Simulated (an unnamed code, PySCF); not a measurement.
Isomers of C2H6O2Si: 1 is [SiH3]CC(O)=O, 2 is O1C[C@H](O)[SiH2]1; one conformer of each (the lowest of an xTB search), B3LYP-D3(BJ)/def2-TZVP minima.
Isomer 1 (charge 0, multiplicity 1):
```tsv
atom	x (Å)	y (Å)	z (Å)
O	-1.6855	-0.3009	1.4114
C	-1.2388	-0.2029	0.2974
O	-1.8677	0.5032	-0.6763
C	0.0536	-0.7804	-0.1797
Si	1.5025	0.4300	0.0265
H	-2.6731	0.8702	-0.2795
H	0.2726	-1.6702	0.4096
H	-0.0126	-1.0475	-1.2349
H	2.7363	-0.2517	-0.4262
H	1.2748	1.6376	-0.7965
H	1.6379	0.8125	1.4482
```
Isomer 2 (charge 0, multiplicity 1):
| atom | x (Å) | y (Å) | z (Å) |
|---|---|---|---|
| O | -1.0834 | 0.9532 | 1.2822 |
| C | -0.3762 | -0.1247 | 0.6968 |
| C | -0.7694 | -0.5194 | -0.7597 |
| O | 0.5428 | -0.5901 | -1.3944 |
| Si | 1.3561 | 0.0398 | -0.0767 |
| H | -0.8418 | 1.7740 | 0.8397 |
| H | -0.4947 | -0.9667 | 1.3775 |
| H | -1.2712 | -1.4835 | -0.8563 |
| H | -1.3803 | 0.2564 | -1.2283 |
| H | 2.5037 | -0.7833 | 0.3702 |
| H | 1.8144 | 1.4444 | -0.2510 |

No zero-point or thermal terms.

Rows in 3-21G, 6-31G* carry no dispersion term and start afresh at each structure (6-31G* with six Cartesian d functions).

The values were computed with the unnamed code (Gaussian orbitals); PySCF for 3-21G rows, 6-31G* rows. Values without a source in brackets are computed.

Task: One of these levels gives 24.97 kcal/mol for the electronic energy of isomer 2 less that of isomer 1. Which one is it?
A. HF/3-21G
B. HF/6-31G*
C. HF/cc-pV(T+d)Z

Result: B, HF/6-31G*. The others give 18.89 (HF/3-21G), 21.60 (HF/cc-pV(T+d)Z)

The unnamed code is a program for electronic structure.
